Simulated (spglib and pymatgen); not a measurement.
# Nd(PdO$_{2}$)$_{2}$ in I4₁/a

Space group I4₁/a, origin choice 1 (No. 88); a = b = 5.8695 Å, c = 10.1946 Å, α = β = γ = 90.00°

```csv
atom,site,symmetry,x,y,z
Nd,4b,-4..,0.0000,0.0000,0.5000
Pd,8c,-1,0.0000,0.2500,0.1250
O,16f,1,0.2995,0.3504,0.1993
```

**Question.** Generate every atomic position in the conventional cell.

**Answer.** 28 atoms, in fractional coordinates:

```json
[
 {"atom": "Nd", "x": "0.0000", "y": "0.0000", "z": "0.5000"},
 {"atom": "Nd", "x": "0.0000", "y": "0.5000", "z": "0.7500"},
 {"atom": "Nd", "x": "0.5000", "y": "0.0000", "z": "0.2500"},
 {"atom": "Nd", "x": "0.5000", "y": "0.5000", "z": "0.0000"},
 {"atom": "Pd", "x": "0.0000", "y": "0.2500", "z": "0.1250"},
 {"atom": "Pd", "x": "0.0000", "y": "0.7500", "z": "0.1250"},
 {"atom": "Pd", "x": "0.2500", "y": "0.0000", "z": "0.8750"},
 {"atom": "Pd", "x": "0.2500", "y": "0.5000", "z": "0.3750"},
 {"atom": "Pd", "x": "0.5000", "y": "0.2500", "z": "0.6250"},
 {"atom": "Pd", "x": "0.5000", "y": "0.7500", "z": "0.6250"},
 {"atom": "Pd", "x": "0.7500", "y": "0.0000", "z": "0.8750"},
 {"atom": "Pd", "x": "0.7500", "y": "0.5000", "z": "0.3750"},
 {"atom": "O", "x": "0.1496", "y": "0.2995", "z": "0.9493"},
 {"atom": "O", "x": "0.1496", "y": "0.7995", "z": "0.3007"},
 {"atom": "O", "x": "0.2005", "y": "0.1496", "z": "0.6993"},
 {"atom": "O", "x": "0.2005", "y": "0.6496", "z": "0.5507"},
 {"atom": "O", "x": "0.2995", "y": "0.3504", "z": "0.1993"},
 {"atom": "O", "x": "0.2995", "y": "0.8504", "z": "0.0507"},
 {"atom": "O", "x": "0.3504", "y": "0.2005", "z": "0.4493"},
 {"atom": "O", "x": "0.3504", "y": "0.7005", "z": "0.8007"},
 {"atom": "O", "x": "0.6496", "y": "0.2995", "z": "0.8007"},
 {"atom": "O", "x": "0.6496", "y": "0.7995", "z": "0.4493"},
 {"atom": "O", "x": "0.7005", "y": "0.1496", "z": "0.0507"},
 {"atom": "O", "x": "0.7005", "y": "0.6496", "z": "0.1993"},
 {"atom": "O", "x": "0.7995", "y": "0.3504", "z": "0.5507"},
 {"atom": "O", "x": "0.7995", "y": "0.8504", "z": "0.6993"},
 {"atom": "O", "x": "0.8504", "y": "0.2005", "z": "0.3007"},
 {"atom": "O", "x": "0.8504", "y": "0.7005", "z": "0.9493"}
]
```

The structure is the DFT-relaxed one (GGA, GGA+U or r2SCAN) of Materials Project entry mp-15051. (spglib and pymatgen; tolerance 0.01 Å.)
